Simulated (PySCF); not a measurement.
Gas-phase reaction: 2 HBNH + 2 O2 ⇌ 2 HBO2 + N2H2

Method: PySCF energies plus ideal-gas RRHO corrections (1 bar). † marks an energy on the PBE0/def2-TZVP geometry and frequencies; other levels use their own. MP2 and CCSD(T) freeze the core. Open shells (unrestricted): O2 (multiplicity 3); the rest are closed-shell singlets. B3LYP is the form with VWN-RPA correlation. HBNH: computed as isolated molecules; such fragments, hydroxides, amides, oligomers or adducts are transient or little studied in the gas. MP2 isn't extrapolated to the basis-set limit. CCSD(T) isn't extrapolated to the basis-set limit.

```json
[
 {"level": "B3LYP/def2-TZVP†", "ΔH°(298 K), kJ": "[?]"},
 {"level": "BLYP/def2-TZVP†", "ΔH°(298 K), kJ": "-897"},
 {"level": "CCSD(T)/def2-SVP†", "ΔH°(298 K), kJ": "[?]"},
 {"level": "CCSD(T)/def2-TZVPP†", "ΔH°(298 K), kJ": "-971"},
 {"level": "HF/def2-TZVP†", "ΔH°(298 K), kJ": "[?]"},
 {"level": "M06-2X/def2-TZVP†", "ΔH°(298 K), kJ": "-977"},
 {"level": "MP2/def2-TZVPP†", "ΔH°(298 K), kJ": "-1010"},
 {"level": "PBE/def2-SVP", "ΔH°(298 K), kJ": "-902"},
 {"level": "PBE0/def2-SVP†", "ΔH°(298 K), kJ": "-924"},
 {"level": "LDA/def2-TZVP†", "ΔH°(298 K), kJ": "-992"},
 {"level": "ωB97X-V/def2-TZVP†", "ΔH°(298 K), kJ": "[?]"}
]
```

Problem. Some entries are withheld; supply them.

Solution. 
- B3LYP/def2-TZVP†, ΔH°(298 K), kJ: -923
- CCSD(T)/def2-SVP†, ΔH°(298 K), kJ: -954
- HF/def2-TZVP†, ΔH°(298 K), kJ: -854
- ωB97X-V/def2-TZVP†, ΔH°(298 K), kJ: -921
